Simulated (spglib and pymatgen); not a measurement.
Space group R-3, hexagonal axes (No. 148); a = 4.9300 Å, b = 4.9300 Å, c = 13.1825 Å, α = 90.00°, β = 90.00°, γ = 120.00°

```csv
atom,site,symmetry,x,y,z
Mg,3b,-3.,0.0000,0.0000,0.5000
Mn,3a,-3.,0.0000,0.0000,0.0000
F,18f,1,0.3867,0.0182,0.2538
```

**Question.** Expand the sites to the full conventional cell.

**Answer.** 24 atoms, in fractional coordinates:

| atom | x | y | z |
|---|---|---|---|
| Mg | 0.0000 | 0.0000 | 0.5000 |
| Mg | 0.3333 | 0.6667 | 0.1667 |
| Mg | 0.6667 | 0.3333 | 0.8333 |
| Mn | 0.0000 | 0.0000 | 0.0000 |
| Mn | 0.3333 | 0.6667 | 0.6667 |
| Mn | 0.6667 | 0.3333 | 0.3333 |
| F | 0.0182 | 0.6315 | 0.7462 |
| F | 0.0352 | 0.7200 | 0.0795 |
| F | 0.0534 | 0.3515 | 0.5871 |
| F | 0.2800 | 0.3151 | 0.0795 |
| F | 0.2982 | 0.9466 | 0.5871 |
| F | 0.3151 | 0.0352 | 0.9205 |
| F | 0.3515 | 0.2982 | 0.4129 |
| F | 0.3685 | 0.3867 | 0.7462 |
| F | 0.3867 | 0.0182 | 0.2538 |
| F | 0.6133 | 0.9818 | 0.7462 |
| F | 0.6315 | 0.6133 | 0.2538 |
| F | 0.6485 | 0.7018 | 0.5871 |
| F | 0.6849 | 0.9648 | 0.0795 |
| F | 0.7018 | 0.0534 | 0.4129 |
| F | 0.7200 | 0.6849 | 0.9205 |
| F | 0.9466 | 0.6485 | 0.4129 |
| F | 0.9648 | 0.2800 | 0.9205 |
| F | 0.9818 | 0.3685 | 0.2538 |

The structure is the DFT-relaxed one (GGA, GGA+U or r2SCAN) of Materials Project entry mp-1391800. (spglib and pymatgen; tolerance 0.01 Å.)
